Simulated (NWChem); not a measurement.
```tsv
	SMILES	formula	geometry optimised at
A	N([Si@H](N)O)=C=O	CH4N2O2Si	PBE-D3(BJ)/def2-SVP
B	C1O[Si@@H](F)[SiH2]1	CH5FOSi2	PBE0/def2-SVP
C	N#CC[SiH](F)F	C2H3F2NSi	B3LYP/6-31G* (spherical d)
D	O=C[SiH2]C	C2H6OSi	PBE0/def2-SVP
```

### Question
Rank by dipole moment, lowest first, as NWChem gives it at B3LYP/aug-cc-pVDZ. Flexible species stand in one conformer each, which need not be the lowest.

### Answer
D (1.94 D), B (2.31 D), C (2.97 D), A (3.83 D)
